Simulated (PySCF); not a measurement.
C18H14N2O2, SMILES CN1C(=O)/C(=C2/C(=O)N(C)c3ccccc32)c2ccccc21. Atoms are numbered in the order given.

```xyz
36

C     -2.8418     3.2859    -0.2361
N     -1.6440     2.4908    -0.1294
C     -1.6460     1.1079    -0.1226
O     -2.6632     0.4477    -0.2218
C     -0.1913     0.6619    -0.0116
C      0.1913    -0.6619    -0.0116
C      1.6460    -1.1079    -0.1226
O      2.6632    -0.4477    -0.2218
N      1.6440    -2.4908    -0.1294
C      2.8418    -3.2859    -0.2361
C      0.3526    -2.9892    -0.0112
C     -0.0213    -4.3260     0.0537
C     -1.3839    -4.6182     0.2011
C     -2.3246    -3.5894     0.2848
C     -1.9363    -2.2459     0.2129
C     -0.5808    -1.9170     0.0555
C      0.5808     1.9170     0.0555
C      1.9363     2.2459     0.2129
C      2.3246     3.5894     0.2848
C      1.3839     4.6182     0.2011
C      0.0213     4.3260     0.0537
C     -0.3526     2.9892    -0.0112
H     -2.9735     3.9241     0.6535
H     -2.8088     3.9310    -1.1296
H     -3.6918     2.5970    -0.3174
H      2.8088    -3.9310    -1.1296
H      3.6918    -2.5970    -0.3174
H      2.9735    -3.9241     0.6535
H      0.7227    -5.1215    -0.0039
H     -1.7069    -5.6608     0.2528
H     -3.3832    -3.8298     0.4031
H     -2.6768    -1.4556     0.2627
H      2.6768     1.4556     0.2627
H      3.3832     3.8298     0.4031
H      1.7069     5.6608     0.2528
H     -0.7227     5.1215    -0.0039
```

Coordinates come from a B3LYP-D3(BJ)/def2-SVP optimisation.

Method: ωB97X/def2-SVP run with PySCF.

The molecule is in vacuum.

Computed frontier levels, gap, dipole moment:
highest occupied level: -8.02 eV
lowest empty level: -0.98 eV
orbital gap: 7.04 eV
dipole moment: 0.30 D
quadrupole, principal values (traceless, Buckingham form, about the centre of nuclear charge): -19.87, -14.78, 34.65 D·Å
